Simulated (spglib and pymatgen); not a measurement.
Film: Ba2H3I, P-3m1 (No. 164), a = b = 4.5364 Å, c = 8.1196 Å, α = β = 90.00°, γ = 120.00°.

Substrate: GaAs, F-43m (No. 216), a = b = c = 5.7502 Å, α = β = γ = 90.00°; face (111).

Q: How well do low-index faces of Ba2H3I match GaAs (111)? Give a small common cell within about 3 % in length and 1 % in angle.

A: This is not unique; one that fits is lattice matching after Zur and McGill, cells up to 250 Å², about 3 % in length and 1 % in angle, strain as put on the film; geometry alone, chemistry at the interface ignored.

```csv
film face,film meshes,substrate meshes,area (Å²),side 1 (Å),side 2 (Å),angle (°),strain 1 (%),strain 2 (%)
(001),7,9,128.9,12.20,12.20,60.0,+1.6,+1.6
(100),none,–,–,–,–,–,–,–
(110),none,–,–,–,–,–,–,–
(012),none,–,–,–,–,–,–,–
```

GaAs: Structure: Materials Project mp-2534, relaxed with DFT.

The structure is the DFT-relaxed one (GGA, GGA+U or r2SCAN) of Materials Project entry mp-1018651. (spglib and pymatgen; tolerance 0.01 Å.)
